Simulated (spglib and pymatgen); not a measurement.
```
ScTlP2S7
1.0
    4.37397    -5.03266     0.00000
    4.37397     5.03266     0.00000
   -1.03313     0.00000     6.46114
Sc Tl P S
1 1 2 7
Direct
  0.44535   0.55465   0.00000
  0.85283   0.14717   0.50000
  0.29412   0.10444   0.08871
  0.89556   0.70588   0.91129
  0.30750   0.36148   0.29000
  0.63852   0.69250   0.71000
  0.81988   0.58310   0.16766
  0.41690   0.18012   0.83234
  0.96806   0.03194   0.00000
  0.39906   0.88272   0.24174
  0.11728   0.60094   0.75826
```

Question: Give the reciprocal lattice vectors (with 2π) and the volume of the Brillouin zone.

Answer: rows in 1/Å:
```
 0.7182  -0.6242   0.1148
 0.7182   0.6242   0.1148
 0.0000   0.0000   0.9725
```

Zone volume 0.8720 Å⁻³.

Question: Reduce the Γ-centred 5×5×5 Monkhorst–Pack mesh by symmetry and time reversal: how many points are left?

Answer: 39 of 125.

Coordinates from mp-1095287 of the Materials Project (computed, not measured). (spglib and pymatgen; tolerance 0.01 Å.)
